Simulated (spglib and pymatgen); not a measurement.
```
Dy2FeSi2
1.0
    5.25030    -2.06961     0.00000
    5.25030     2.06961     0.00000
   -4.88093     0.00000     8.70797
Dy Fe Si
4 2 4
Direct
  0.00085   0.00085   0.32851
  0.99915   0.99915   0.67149
  0.18845   0.18845   0.10935
  0.81155   0.81155   0.89065
  0.27202   0.27202   0.62309
  0.72798   0.72798   0.37691
  0.34480   0.34480   0.43569
  0.65520   0.65520   0.56431
  0.49920   0.49920   0.12604
  0.50080   0.50080   0.87396
```

**Question.** Compute the reciprocal basis b1, b2, b3 (a_i·b_j = 2π δ_ij).

**Answer.** rows in 1/Å:
```
 0.5984  -1.5180   0.3354
 0.5984   1.5180   0.3354
 0.0000   0.0000   0.7215
```

Zone volume 1.311 Å⁻³.

**Question.** Reduce the Γ-centred 10×10×4 Monkhorst–Pack mesh by symmetry and time reversal: how many points are left?

**Answer.** 117 of 400.

Structure: Materials Project mp-1206589, relaxed with DFT. (spglib and pymatgen; tolerance 0.01 Å.)
